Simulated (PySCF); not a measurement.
Gas-phase reaction: GeHCl + 2 C₃H₄ (cyclic) → GeH₃Cl + 3 C₂H₂ (acetylene)

Computed with PySCF (xtb for GFN2) and rigid-rotor harmonic-oscillator thermochemistry at 1 bar. † marks an energy on the PBE0/def2-TZVP geometry and frequencies; other levels use their own. MP2 freezes the core. 6-31G* has spherical d functions here. All species are closed-shell singlets. B3LYP is the form with VWN-RPA correlation. Ge: all electrons, no relativistic terms. GeHCl: computed as isolated molecules; such fragments, hydroxides, amides, oligomers or adducts are transient or little studied in the gas. MP2 isn't extrapolated to the basis-set limit; its ΔH°(298 K) is 18.5 kJ in def2-SVP and -12.4 kJ in def2-TZVPP. The harmonic model lacks anharmonicity and excited electronic states, which grow with temperature; levels with a mode under 35 cm⁻¹ are left out.

```
level           ΔE electronic, kJ  ΔH°(298 K), kJ  ΔS°(298 K), J/K  ΔG°(1400 K), kJ
--------------  -----------------  --------------  ---------------  ---------------
B3LYP/6-31G*                  125              94              119             -103
GFN2-xTB                      193             166              120              -30
HF/6-31G*                      35               5              111             -176
MP2/def2-SVP†                  47              19              115             -170
PBE/def2-SVP                  157             132              115              -54
PBE/def2-TZVP†                114              86              115             -103
PBE0/def2-SVP†                161             132              115              -56
```
ΔH° is lowest at HF/6-31G* and highest at GFN2-xTB. No reference value is set beside these.
